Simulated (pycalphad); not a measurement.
Effect of Sn content in Al-Sn

Computed with pycalphad from the COST 507 light-alloy database (1999), at 1 atm. These are 1990s assessments: newer ones move some temperatures and phases. Amounts are mole fractions of atoms.

```json
[
 {"alloy": "Al-33.56Sn (wt.%)", "liquidus (°C)": "614", "first solid": "FCC_A1", "solidus (°C)": "229", "phases at 367 °C": "FCC_A1 0.89, LIQUID 0.11"},
 {"alloy": "Al-53.3Sn (wt.%)", "liquidus (°C)": "596", "first solid": "FCC_A1", "solidus (°C)": "229", "phases at 367 °C": "FCC_A1 0.77, LIQUID 0.23"},
 {"alloy": "Al-66.3Sn (wt.%)", "liquidus (°C)": "590", "first solid": "FCC_A1", "solidus (°C)": "229", "phases at 367 °C": "FCC_A1 0.66, LIQUID 0.34"},
 {"alloy": "Al-75.51Sn (wt.%)", "liquidus (°C)": "582", "first solid": "FCC_A1", "solidus (°C)": "229", "phases at 367 °C": "FCC_A1 0.55, LIQUID 0.45"},
 {"alloy": "Al-87.68Sn (wt.%)", "liquidus (°C)": "544", "first solid": "FCC_A1", "solidus (°C)": "229", "phases at 367 °C": "LIQUID 0.68, FCC_A1 0.32"}
]
```

FCC_A1 is fcc.
